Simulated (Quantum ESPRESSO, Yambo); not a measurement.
**G0W0 results for KYO$_{2}$ at -3 % isotropic strain**

```
KYO2
1.0
    1.66594     0.96183     5.95963
   -1.66594     0.96183     5.95963
    0.00000    -1.92366     5.95963
O K Y
2 1 1
Cartesian
  0.00000   0.00000   4.13715
  0.00000   0.00000  13.74174
  0.00000   0.00000   0.00000
  0.00000   0.00000   8.93945
```

The PBEsol cell relaxed from Materials Project entry mp-8409 was given an isotropic strain of -3 % on all lattice vectors, and the atoms were relaxed again.

Starting point: PBEsol (pw.x of Quantum ESPRESSO, ONCV potentials, without SOC). G0W0 in Yambo: 4×4×4 Γ-centred k mesh, 122 bands and a 8 Ry block in the screening, 122 bands in G with the Bruneval-Gonze terminator, plasmon pole fitted at 27.2 eV.

```yaml
PBEsol gap along the band path: 3.93 eV
PBEsol gap between the mesh's edge points (Γ → F): 3.93 eV
G0W0 gap between the same points: 5.99 eV
PBEsol smallest direct gap on the mesh (at F): 4.11 eV
G0W0 direct gap at that point: 6.22 eV
```

| k point | band | E PBEsol (eV) | E QP (eV) | shift (eV) | Z |
|---|---|---|---|---|---|
| Γ | VB | 0.00 | -0.97 | -0.97 | 0.80 |
| Γ | CB | 5.09 | 5.87 | 0.78 | 0.86 |
| L | VB | -0.37 | -1.40 | -1.04 | 0.80 |
| L | CB | 4.94 | 6.15 | 1.21 | 0.84 |
| F | VB | -0.18 | -1.20 | -1.02 | 0.80 |
| F | CB | 3.93 | 5.02 | 1.08 | 0.86 |

Energies count from the PBEsol valence-band maximum.

Convergence of the G0W0 settings was not tested.

The structure is a Materials Project entry; no match was found in the copy of COD used, and its stability was not checked.
